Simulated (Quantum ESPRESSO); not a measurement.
Quantum ESPRESSO run on Bi₂Te₃ (R3m, 5 atoms in the cell): relaxation of the atoms.

Method: PBE, GBRV 1.5 ultrasoft (PBE) pseudopotentials (plane waves; Quantum ESPRESSO 7.5).

This input was run:

```fortran
&control
  calculation = 'relax'
  prefix = 'run'
  outdir = './tmp'
  pseudo_dir = './'
  forc_conv_thr = 7.8e-03
/
&system
  ibrav = 5
  celldm(1) = 19.89045705
  celldm(4) = 0.9125502612
  nat = 5
  ntyp = 2
  ecutwfc = 40
  ecutrho = 200
  occupations = 'smearing'
  smearing = 'fd'
  degauss = 0.000734986
/
&electrons
  conv_thr = 1.0d-10
/
&ions
/
ATOMIC_SPECIES
Bi   208.9804  bi_pbe_v1.uspp.F.UPF
Te   127.6000  te_pbe_v1.uspp.F.UPF
ATOMIC_POSITIONS angstrom
Bi    0.00000000    0.00000000   12.40697450
Bi    0.00000000    0.00000000   18.38546956
Te    0.00000000    0.00000000    0.00000000
Te    0.00000000    0.00000000    6.43491435
Te    0.00000000    0.00000000   24.20753492
K_POINTS automatic
3 3 3  0 0 0
```

Output (repeated stretches shortened):

```
     Self-consistent Calculation

     iteration #  1     ecut=    40.00 Ry     beta= 0.70

     negative rho (up, down):  7.915E-02 0.000E+00

     total energy              =    -449.68757968 Ry
     estimated scf accuracy    <       0.95210831 Ry

     iteration #  2     ecut=    40.00 Ry     beta= 0.70

     negative rho (up, down):  8.121E-02 0.000E+00

     total energy              =    -449.23942508 Ry
     estimated scf accuracy    <       3.78589468 Ry

     iteration #  3     ecut=    40.00 Ry     beta= 0.70

     negative rho (up, down):  8.381E-02 0.000E+00

     total energy              =    -449.84625341 Ry
     estimated scf accuracy    <       2.66115112 Ry

   [... 11 blocks of this kind left out ...]

     iteration # 15     ecut=    40.00 Ry     beta= 0.70

     negative rho (up, down):  8.389E-02 0.000E+00

     total energy              =    -450.12010887 Ry
     estimated scf accuracy    <          1.3E-10 Ry

     iteration # 16     ecut=    40.00 Ry     beta= 0.70

     negative rho (up, down):  8.389E-02 0.000E+00
     End of self-consistent calculation

     the Fermi energy is     7.6787 ev

!    total energy              =    -450.12010887 Ry
     estimated scf accuracy    <          2.1E-11 Ry
     smearing contrib. (-TS)   =      -0.00000000 Ry
     internal energy E=F+TS    =    -450.12010886 Ry

     convergence has been achieved in  16 iterations

     negative rho (up, down):  8.389E-02 0.000E+00

     Forces acting on atoms (cartesian axes, Ry/au):

     atom    1 type  1   force =    -0.00000000    0.00000000   -0.03661168
     atom    2 type  1   force =     0.00000000    0.00000000    0.01258131
     atom    3 type  2   force =     0.00000000    0.00000000    0.00377095
     atom    4 type  2   force =     0.00000000   -0.00000000    0.00044035
     atom    5 type  2   force =     0.00000000    0.00000000    0.01981908

   [... lines left out ...]
     Total force =     0.043657     Total SCF correction =     0.000019
     the Fermi energy is     7.6506 ev
!    total energy              =    -450.12567204 Ry
     Total force =     0.005338     Total SCF correction =     0.000002
     bfgs converged in  10 scf cycles and   9 bfgs steps
     Final energy             =    -450.1256720450 Ry
   [... lines left out ...]
Begin final coordinates

ATOMIC_POSITIONS (angstrom)
Bi               0.0000000000       -0.0000000000       12.2635488643
Bi               0.0000000000       -0.0000000000       18.4206727488
Te              -0.0000000000       -0.0000000000        0.0365782511
Te               0.0000000000        0.0000000000        6.5049343747
Te               0.0000000000        0.0000000000       24.2091590911
End final coordinates

   JOB DONE.
```

The run converged. 

Summary of the result:
- Free energy E − TS = -6124.2718 eV
- Top of the valence band (on the code's own zero) = 7.49 eV
- Gap on the k-point mesh = 0.32 eV
- Largest force (vector length) = 0.112 eV/Å
- Relaxation steps = 9

The starting cell has typed, rounded lattice constants, without a prior relaxation at this level. Its lattice was rescaled by up to half a per cent. For this run, on top of that: one atom moved by 0.15 angstrom. Spin-orbit coupling is off. The relaxation keeps the symmetry of its start, so its end need not be a minimum.

Cost on one core of a shared machine: roughly 10 min.
